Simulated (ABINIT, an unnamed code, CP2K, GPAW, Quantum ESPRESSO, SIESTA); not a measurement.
Code comparison for CaZn (P1, 2 atoms in the cell)

Self-consistent single point.

```
CaZn
1.0
    1.95899     1.13102     4.29705
   -1.95899     1.13102     4.29705
    0.00000    -2.26205     4.29705
Ca Zn
1 1
Direct
  0.99643   0.99747   0.99423
  0.50357   0.50253   0.50577
```

All programs got the same cell, k-point mesh and kind of occupations (in the unnamed code's words: kpoints.mp_grid.grid = 7 7 7; scf.occupations.method = gaussian; scf.occupations.width = 0.2 eV); potentials, basis and cutoffs are each program's usual ones.

```csv
code,model,pressure (GPa),largest force (eV/Å),cutoff
CP2K,"PBEsol, GPW, DZVP-MOLOPT-SR-GTH basis, GTH-PBE potentials (GTH_POTENTIALS)",-1.00,0.263,grid 600 Ry
ABINIT,"PBEsol, PAW (JTH v2.0 PBE PAW, files made for PBE)",-1.31,0.247,816 eV
GPAW,"PBEsol, GPAW PAW datasets PBEsol (made by gpaw-setup)",-1.12,0.253,800 eV
SIESTA,"GGA PBEsol, numerical atomic orbitals DZP, PseudoDojo PBEsol standard norm-conserving potentials (rewritten from UPF to PSML)",2.43,0.452,grid 350 Ry
Quantum ESPRESSO,"PBEsol, GBRV 1.5 ultrasoft (PBESOL) pseudopotentials",-1.47,0.247,50 Ry
unnamed code,"PBEsol, PAW files made with PBE",-1.26,0.248,default
```

Size of the force on each atom (eV/Å): Sizes of forces hide their directions.

```csv
code,Ca1,Zn2
CP2K,0.245,0.263
ABINIT,0.247,0.247
GPAW,0.252,0.253
SIESTA,0.452,0.449
Quantum ESPRESSO,0.247,0.247
unnamed code,0.247,0.248
```

The spread over the programs that give each value: pressure within 3.90 GPa; largest force within 0.205 eV/Å.

The starting cell comes from a database of computed structures (which also holds hypothetical and non-ambient phases and stackings), without a prior relaxation at this level. Its atoms were displaced at random from the sites of space group no. 166.

**Question.** Why do the programs differ, and what cannot be compared?

**Answer.** Differences of this kind can come from the potentials, where these differ, and from what each basis and cutoff leave unconverged. The valence holds different numbers of electrons (CP2K 22, ABINIT 22, GPAW 22, SIESTA 30, Quantum ESPRESSO 30, the unnamed code 22). The zero of total energies and Fermi levels follows the potentials and each program's conventions, so they are not compared here. CP2K and SIESTA use small atom-centred bases, whose incompleteness enters pressures, forces and empty levels differently from a plane-wave cutoff. The unnamed code's pressure is given at a fixed set of plane waves, as the other plane-wave codes print theirs. In the pressure, SIESTA (by 3.72) lies more than 1 GPa from the median of the plane-wave programs. In the force vectors, SIESTA (by 0.204) lies more than 0.08 eV/Å from the median of the plane-wave programs.

Left out of this page: Elk and FLEUR (not drawn, or without a comparable value).

Keys are those of the unnamed code.
